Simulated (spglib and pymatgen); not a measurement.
**Ti₂InC in P6₃/mmc**

Space group P6₃/mmc (No. 194); a = b = 3.136 Å, c = 14.131 Å, α = β = 90.00°, γ = 120.00°

| atom | site | symmetry | x | y | z |
|---|---|---|---|---|---|
| Ti | 4f | 3m. | 0.3333 | 0.6667 | 0.0788 |
| In | 2d | -6m2 | 0.6667 | 0.3333 | 0.2500 |
| C | 2a | -3m. | 0.0000 | 0.0000 | 0.0000 |

Question: How many optical modes are there at Γ, of which symmetry, and which show in IR and Raman spectra?

Answer: Point group 6/mmm, 8 atoms in the primitive cell, 24 modes. Γ = A1g + 2B1g + E1g + 2E2g + 3A2u + 2B2u + 3E1u + 2E2u. Acoustic: A2u + E1u. IR active: 2A2u + 2E1u. Raman active: A1g + E1g + 2E2g. Silent: 2B1g + 2B2u + 2E2u. (Labels as in phonopy's character tables, standard setting.)

Coordinates from mp-20315 of the Materials Project (computed, not measured). Analysis: spglib and pymatgen, 0.01 Å.
